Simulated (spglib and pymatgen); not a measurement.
# TlHg3 in Pm-3m

```cif
data_Hg3Tl
_chemical_formula_sum 'Tl1 Hg3'
_space_group_name_H-M_alt 'Pm-3m'
_space_group_IT_number 221
_space_group_name_Hall '-P 4 2 3'
_cell_length_a 4.80550
_cell_length_b 4.80550
_cell_length_c 4.80550
_cell_angle_alpha 90.000
_cell_angle_beta 90.000
_cell_angle_gamma 90.000
loop_
_atom_site_label
_atom_site_type_symbol
_atom_site_symmetry_multiplicity
_atom_site_Wyckoff_symbol
_atom_site_fract_x
_atom_site_fract_y
_atom_site_fract_z
_atom_site_occupancy
Tl1 Tl 1 a 0.00000 0.00000 0.00000 1
Hg1 Hg 3 c 0.00000 0.50000 0.50000 1
```

Question: Describe the stacking of atomic layers parallel to (110) and the surface mesh of an ideal cut.

Answer: Surface mesh 4.806 Å × 6.796 Å, angle 90.0°, area 32.66 Å². The stacking repeats (up to a lateral shift) every 3.398 Å. Layers (atoms within 0.1 Å grouped), per mesh:

```
layer  height (Å)  atoms  gap to next (Å)
-----  ----------  -----  ---------------
1            0.00    Hg2             1.70
2            1.70  Tl Hg             1.70
```

Structure: Materials Project mp-11474, relaxed with DFT. Analysis: spglib and pymatgen, 0.01 Å.
